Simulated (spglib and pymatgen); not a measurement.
Ti5CuSb3 structure problem

An unreduced description of a crystal follows.

```cif
data_Cu2Sb6Ti10
_chemical_formula_sum 'Cu2 Sb6 Ti10'
_space_group_name_H-M_alt 'P 1'
_space_group_IT_number 1
_cell_length_a 5.47803
_cell_length_b 9.82283
_cell_length_c 8.15348
_cell_angle_alpha 114.521
_cell_angle_beta 90.000
_cell_angle_gamma 123.896
loop_
_space_group_symop_operation_xyz
  'x, y, z'
loop_
_atom_site_label
_atom_site_type_symbol
_atom_site_fract_x
_atom_site_fract_y
_atom_site_fract_z
_atom_site_occupancy
Cu1 Cu 0.88525 0.95905 0.63937 1
Cu2 Cu 0.38525 0.95905 0.63937 1
Sb1 Sb 0.63525 0.95905 0.25601 1
Sb2 Sb 0.25189 0.57569 0.63937 1
Sb3 Sb 0.01861 0.34241 0.02273 1
Sb4 Sb 0.13525 0.95905 0.02273 1
Sb5 Sb 0.75189 0.57569 0.25601 1
Sb6 Sb 0.51861 0.34241 0.63937 1
Ti1 Ti 0.55191 0.62572 0.97270 1
Ti2 Ti 0.63525 0.95905 0.90605 1
Ti3 Ti 0.21858 0.29239 0.30603 1
Ti4 Ti 0.71858 0.29239 0.30603 1
Ti5 Ti 0.86857 0.69237 0.63937 1
Ti6 Ti 0.13525 0.95905 0.37269 1
Ti7 Ti 0.90193 0.22573 0.63937 1
Ti8 Ti 0.40193 0.22573 0.90605 1
Ti9 Ti 0.36857 0.69237 0.37269 1
Ti10 Ti 0.05191 0.62572 0.97270 1
```

### Question
Determine the space group and list the independent atoms.

### Answer
Hexagonal, point group 6/mmm, Pearson symbol hP18; the primitive cell holds 18 atoms. Sites, in one of the equivalent choices of origin:

Space group P6₃/mcm (No. 193); a = b = 8.153 Å, c = 5.478 Å, α = β = 90.00°, γ = 120.00°

```csv
atom,site,symmetry,x,y,z
Ti,4d,3.2,0.3333,0.6667,0.0000
Ti,6g,m2m,0.2667,0.2667,0.7500
Cu,2b,-3.m,0.0000,0.0000,0.0000
Sb,6g,m2m,0.3834,0.3834,0.2500
```

Structure: Materials Project mp-1188172, relaxed with DFT. (spglib and pymatgen; tolerance 0.01 Å.)
